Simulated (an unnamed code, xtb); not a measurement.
One start relaxed at several levels (xtb for GFN2-xTB, else the unnamed code in def2-TZVP; the unnamed code runs restricted): C4B2, start arrangement: planar ring, atoms in the order C-C-C-B-C-B.

```xyz
6

C     -0.0807     1.1254    -1.0330
C     -1.2984     0.7910    -0.1695
C     -1.2176    -0.3345     0.8635
B      0.0807    -1.1254     1.0330
C      1.2984    -0.7910     0.1695
B      1.2176     0.3345    -0.8635
```
Charge 0, spin multiplicity 1.

Bonds are judged by distance (1.2 times the sum of covalent radii, 1.32 for bridging hydrogen, 1.5 where pieces are held stiffly; atoms across a flat four-ring of two O, N, S or halogen bridges, and doubly bridged s-block atoms, are not joined).

```json
[
 {"level": "GFN2-xTB", "first stationary point": "minimum", "lowering from it (kcal/mol)": "0.0", "final structure": "network as at the start; planar, 6 bonds (2 B with 2 neighbours, 4 C with 2 neighbours)", "point group": "C2v", "B–B bonds (Å)": "-", "B–C bonds (Å)": "1.413 to 1.437", "C–C bonds (Å)": "1.328", "lowest mode (cm⁻¹)": "301", "rough cost (core-s, shared machine)": "-"},
 {"level": "PBE0-D3(BJ)", "first stationary point": "minimum", "lowering from it (kcal/mol)": "0.0", "final structure": "three-dimensional, 7 bonds (2 B with 3 neighbours, 4 C with 2 neighbours)", "point group": "Cs", "B–B bonds (Å)": "1.771", "B–C bonds (Å)": "1.388 to 1.569", "C–C bonds (Å)": "1.320", "lowest mode (cm⁻¹)": "208", "rough cost (core-s, shared machine)": "400"}
]
```

The multiplicity was held at 1; other spin states were not compared, and one may lie lower.
GFN2-xTB: Another start of this set ends 13.3 kcal/mol lower at this level (B1=C=C=BC#C1; D2h).
PBE0-D3(BJ): Another start of this set ends 27.8 kcal/mol lower at this level (planar, 9 bonds (1 B with 3 neighbours, 1 B with 5 neighbours, 2 C with 2 neighbours, 2 C with 3 neighbours); C2v).
PBE0-D3(BJ): The run left the plane of its flat start without a push: numerical noise or an electronic solution of lower symmetry broke it.
